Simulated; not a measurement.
# CsGeI₃: one structure

```cif
data_CsGeI3
_chemical_formula_sum 'Cs1 Ge1 I3'
_space_group_name_H-M_alt 'Pm-3m'
_space_group_IT_number 221
_space_group_name_Hall '-P 4 2 3'
_cell_length_a 5.97213
_cell_length_b 5.97213
_cell_length_c 5.97213
_cell_angle_alpha 90.000
_cell_angle_beta 90.000
_cell_angle_gamma 90.000
loop_
_atom_site_label
_atom_site_type_symbol
_atom_site_symmetry_multiplicity
_atom_site_Wyckoff_symbol
_atom_site_fract_x
_atom_site_fract_y
_atom_site_fract_z
_atom_site_occupancy
Cs1 Cs 1 a 0.00000 0.00000 0.00000 1
Ge1 Ge 1 b 0.50000 0.50000 0.50000 1
I1 I 3 c 0.00000 0.50000 0.50000 1
```

**Question.** Treat the ions as point charges Cs +1, Ge +2, I -1: what are the Madelung potentials and the lattice sum per formula unit?

**Answer.** Ewald energy -29.84 eV per CsGeI3 (-2879 kJ/mol). Potentials: Cs (1a) -6.49 V, Ge (1b) -14.92 V, I (3c) 7.78 V (zero of potential: the cell average). This is the point-charge term alone, without repulsion, polarisation or covalency.

The structure was relaxed: HSE06, not spin-polarised, no dispersion term. These elements were put into this structure type; it need not be a real phase. By spglib and pymatgen, symprec 0.01 Å.
